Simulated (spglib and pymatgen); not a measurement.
Space group Cmcm (No. 63); a = 3.6685 Å, b = 17.0728 Å, c = 5.4085 Å, α = 90.00°, β = 90.00°, γ = 90.00°

```tsv
atom	site	symmetry	x	y	z
Ho	4c	m2m	0.0000	0.0917	0.7500
Ho	4c	m2m	0.0000	0.2271	0.2500
Mg	4c	m2m	0.0000	0.5665	0.2500
```

Problem. List all atoms of the conventional cell.

Solution. 12 atoms, in fractional coordinates:

| atom | x | y | z |
|---|---|---|---|
| Ho | 0.0000 | 0.0917 | 0.7500 |
| Ho | 0.0000 | 0.9083 | 0.2500 |
| Ho | 0.5000 | 0.4083 | 0.2500 |
| Ho | 0.5000 | 0.5917 | 0.7500 |
| Ho | 0.0000 | 0.2271 | 0.2500 |
| Ho | 0.0000 | 0.7729 | 0.7500 |
| Ho | 0.5000 | 0.2729 | 0.7500 |
| Ho | 0.5000 | 0.7271 | 0.2500 |
| Mg | 0.0000 | 0.4335 | 0.7500 |
| Mg | 0.0000 | 0.5665 | 0.2500 |
| Mg | 0.5000 | 0.0665 | 0.2500 |
| Mg | 0.5000 | 0.9335 | 0.7500 |

The structure is the DFT-relaxed one (GGA, GGA+U or r2SCAN) of Materials Project entry mp-863701. (spglib and pymatgen; tolerance 0.01 Å.)
